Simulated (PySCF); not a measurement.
Gas-phase reaction: 2 SiH₃Cl + SiH₂ + SiCl₂ ⇌ 4 SiH₂Cl

Energies from PySCF (xtb for GFN2), thermal terms from the rigid-rotor harmonic-oscillator model, ideal gas at 1 bar. † marks an energy on the PBE0/def2-TZVP geometry and frequencies; other levels use their own. MP2 freezes the core. 6-31G* has spherical d functions here. Open shells (unrestricted): SiH₂Cl (multiplicity 2); the rest are closed-shell singlets. GFN2 has no spin-polarisation term. SiH₂Cl: computed as isolated molecules; such fragments, hydroxides, amides, oligomers or adducts are transient or little studied in the gas. MP2 isn't extrapolated to the basis-set limit.

```tsv
level	ΔH°(298 K), kJ
BLYP/def2-TZVP†	266
GFN2-xTB	336
HF/6-31G*	150
MP2/def2-SVP†	[?]
LDA/def2-TZVP†	[?]
ωB97M-V/def2-TZVP†	[?]
ωB97X-V/def2-TZVP†	273
```

Question: Fill in the missing entries.

Answer: 
- MP2/def2-SVP†, ΔH°(298 K), kJ: 250
- LDA/def2-TZVP†, ΔH°(298 K), kJ: 265
- ωB97M-V/def2-TZVP†, ΔH°(298 K), kJ: 311
